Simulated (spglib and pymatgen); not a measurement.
# EuCuSb: a form to analyse

An unreduced description of a crystal follows.

```cif
data_Cu2Eu2Sb2
_chemical_formula_sum 'Cu2 Eu2 Sb2'
_space_group_name_H-M_alt 'P 1'
_space_group_IT_number 1
_cell_length_a 4.47384
_cell_length_b 4.47384
_cell_length_c 8.57021
_cell_angle_alpha 90.000
_cell_angle_beta 90.000
_cell_angle_gamma 120.000
loop_
_space_group_symop_operation_xyz
  'x, y, z'
loop_
_atom_site_label
_atom_site_type_symbol
_atom_site_fract_x
_atom_site_fract_y
_atom_site_fract_z
_atom_site_occupancy
Cu1 Cu 0.40533 0.86787 0.56841 1
Cu2 Cu 0.07200 0.20120 0.06841 1
Eu1 Eu 0.73867 0.53453 0.31841 1
Eu2 Eu 0.73867 0.53453 0.81841 1
Sb1 Sb 0.07200 0.20120 0.56841 1
Sb2 Sb 0.40533 0.86787 0.06841 1
```

Problem. Reduce this cell to its standard setting and name the space group.

Solution. Hexagonal, point group 6/mmm, Pearson symbol hP6; the primitive cell holds 6 atoms. Sites, in one of the equivalent choices of origin:

Space group P6₃/mmc (No. 194); a = b = 4.474 Å, c = 8.570 Å, α = β = 90.00°, γ = 120.00°

```json
[
 {"atom": "Eu", "site": "2a", "symmetry": "-3m.", "x": "0.0000", "y": "0.0000", "z": "0.0000"},
 {"atom": "Cu", "site": "2d", "symmetry": "-6m2", "x": "0.6667", "y": "0.3333", "z": "0.2500"},
 {"atom": "Sb", "site": "2c", "symmetry": "-6m2", "x": "0.3333", "y": "0.6667", "z": "0.2500"}
]
```

The structure is the DFT-relaxed one (GGA, GGA+U or r2SCAN) of Materials Project entry mp-22292. Analysis: spglib and pymatgen, 0.01 Å.
